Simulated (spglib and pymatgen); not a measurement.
Space group P4/nmm, origin choice 1 (No. 129); a = b = 3.8239 Å, c = 7.4274 Å, α = β = γ = 90.00°

```tsv
atom	site	symmetry	x	y	z
Sm	2c	4mm	0.0000	0.5000	0.3113
Fe	2a	-4m2	0.0000	0.0000	0.0000
P	2c	4mm	0.5000	0.0000	0.1594
```

Task: Generate every atomic position in the conventional cell.

Result: 6 atoms, in fractional coordinates:

| atom | x | y | z |
|---|---|---|---|
| Sm | 0.0000 | 0.5000 | 0.3113 |
| Sm | 0.5000 | 0.0000 | 0.6887 |
| Fe | 0.0000 | 0.0000 | 0.0000 |
| Fe | 0.5000 | 0.5000 | 0.0000 |
| P | 0.0000 | 0.5000 | 0.8406 |
| P | 0.5000 | 0.0000 | 0.1594 |

Structure: Materials Project mp-978695, relaxed with DFT. Analysis: spglib and pymatgen, 0.01 Å.
